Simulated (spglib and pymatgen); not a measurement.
YbTlSe2: one structure

```
YbTlSe2
1.0
    2.13179     1.23079     7.09795
   -2.13179     1.23079     7.09795
    0.00000    -2.46158     7.09795
Yb Tl Se
1 1 2
Cartesian
  2.13179   1.23079   7.09795
  0.00000   0.00000  10.64693
  0.00000   0.00000  15.83533
  0.00000   0.00000   5.45853
```

### Question
Compute the reciprocal basis b1, b2, b3 (a_i·b_j = 2π δ_ij).

### Answer
rows in 1/Å:
```
 1.4737   0.8508   0.2951
-1.4737   0.8508   0.2951
 0.0000  -1.7017   0.2951
```

Zone volume 2.220 Å⁻³.

### Question
Reduce the Γ-centred 12×12×12 Monkhorst–Pack mesh by symmetry and time reversal: how many points are left?

### Answer
189 of 1728.

Structure: Materials Project mp-570118, relaxed with DFT. (spglib and pymatgen; tolerance 0.01 Å.)
